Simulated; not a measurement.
System: AlH$_{2}$, charge 0, multiplicity 2. SMILES: [AlH2]
Geometry: optimised at B3LYP-D3(BJ)/def2-TZVP.

Quantity: vertical electron affinity to the singlet, in eV. Terms: dispersion terms only where a functional's name holds one; open shells spin-unrestricted; 6-311+G** with 5d, 6d on Na to Ar; non-relativistic; spin-orbit terms left out; each state is the SCF solution reached for its charge and spin; six Cartesian d functions in 6-31G* and its kin unless marked 5d. Ab initio and DFT rows: single points at B3LYP-D3(BJ) geometries. The spin state of an ion or metal species was assumed, not searched.

```
level             program  vertical electron affinity to the singlet (eV)
----------------  -------  ----------------------------------------------
B3LYP/STO-3G      unnamed                                           -6.30
B3LYP/3-21G       unnamed                                            0.30
B3LYP/6-31G*      unnamed                                            0.40
B3LYP/6-311+G**   unnamed                                            0.72
B3LYP/def2-TZVPD  unnamed                                            0.63
```

No value to compare with is used here. The 4 habitual levels span -6.30 (B3LYP/STO-3G) to 0.72 eV (B3LYP/6-311+G**); B3LYP/def2-TZVPD gives 0.63.

The sets are all those run for this method; runs whose electronic state is in doubt are left out.
